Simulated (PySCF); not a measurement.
Gas-phase reaction: TeF6 + 2 H + 2 H2O = TeO2 + 6 HF

Method: PySCF energies plus ideal-gas RRHO corrections (1 bar). † marks an energy on the PBE0/def2-TZVP geometry and frequencies; other levels use their own. MP2 freezes the core. Open shells (unrestricted): H (multiplicity 2); the rest are closed-shell singlets. B3LYP is the form with VWN-RPA correlation. Te: scalar-relativistic def2 core potential, no spin-orbit coupling. MP2 isn't extrapolated to the basis-set limit; its ΔH°(298 K) is -285.4 kJ in def2-SVP and -318.6 kJ in def2-TZVPP. The harmonic model lacks anharmonicity and excited electronic states, which grow with temperature; levels with a mode under 35 cm⁻¹ are left out.

```json
[
 {"level": "B3LYP/def2-TZVP†", "ΔE electronic, kJ": "-289", "ΔH°(298 K), kJ": "-272", "ΔS°(298 K), J/K": "370", "ΔG°(1400 K), kJ": "-762"},
 {"level": "M06-2X/def2-TZVP†", "ΔE electronic, kJ": "-166", "ΔH°(298 K), kJ": "-149", "ΔS°(298 K), J/K": "370", "ΔG°(1400 K), kJ": "-639"},
 {"level": "MP2/def2-TZVPP†", "ΔE electronic, kJ": "-336", "ΔH°(298 K), kJ": "-319", "ΔS°(298 K), J/K": "370", "ΔG°(1400 K), kJ": "-809"},
 {"level": "PBE/def2-SVP", "ΔE electronic, kJ": "-210", "ΔH°(298 K), kJ": "-194", "ΔS°(298 K), J/K": "362", "ΔG°(1400 K), kJ": "-671"},
 {"level": "PBE0/def2-TZVP", "ΔE electronic, kJ": "-225", "ΔH°(298 K), kJ": "-208", "ΔS°(298 K), J/K": "370", "ΔG°(1400 K), kJ": "-698"},
 {"level": "r2SCAN/def2-TZVP†", "ΔE electronic, kJ": "-195", "ΔH°(298 K), kJ": "-178", "ΔS°(298 K), J/K": "370", "ΔG°(1400 K), kJ": "-668"},
 {"level": "LDA/def2-TZVP†", "ΔE electronic, kJ": "-202", "ΔH°(298 K), kJ": "-185", "ΔS°(298 K), J/K": "370", "ΔG°(1400 K), kJ": "-676"},
 {"level": "ωB97M-V/def2-TZVP†", "ΔE electronic, kJ": "-209", "ΔH°(298 K), kJ": "-192", "ΔS°(298 K), J/K": "370", "ΔG°(1400 K), kJ": "-683"},
 {"level": "ωB97X-V/def2-TZVP†", "ΔE electronic, kJ": "-185", "ΔH°(298 K), kJ": "-168", "ΔS°(298 K), J/K": "370", "ΔG°(1400 K), kJ": "-659"}
]
```
ΔH° is lowest at MP2/def2-TZVPP† and highest at M06-2X/def2-TZVP†. No reference value is set beside these.
